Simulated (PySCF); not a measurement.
Gas-phase reaction: 2 GaBr + 6 Cl = 2 GaCl3 + Br2

Method: PySCF energies (xtb for GFN2) plus ideal-gas RRHO corrections (1 bar). † marks an energy on the PBE0/def2-TZVP geometry and frequencies; other levels use their own. CCSD(T) freezes the core. 6-31G* has spherical d functions here. Open shells (unrestricted): Cl (multiplicity 2); the rest are closed-shell singlets. GFN2 has no spin-polarisation term. Spin-orbit splitting is ignored; it lowers the true energy and changes the entropy of Cl. B3LYP is the form with VWN-RPA correlation. Br, Ga: all electrons, no relativistic terms. CCSD(T) isn't extrapolated to the basis-set limit.

| level | ΔH°(298 K), kJ |
|---|---|
| B3LYP/def2-TZVP† | ___ |
| CCSD(T)/def2-SVP† | -1425 |
| GFN2-xTB | -1637 |
| HF/6-31G* | ___ |
| PBE0/def2-QZVP† | -1550 |
| PBE0/def2-SVP† | -1545 |
| PBE0/def2-TZVP | ___ |

Fill in the missing entries.


- B3LYP/def2-TZVP†, ΔH°(298 K), kJ: -1429
- HF/6-31G*, ΔH°(298 K), kJ: -1009
- PBE0/def2-TZVP, ΔH°(298 K), kJ: -1550
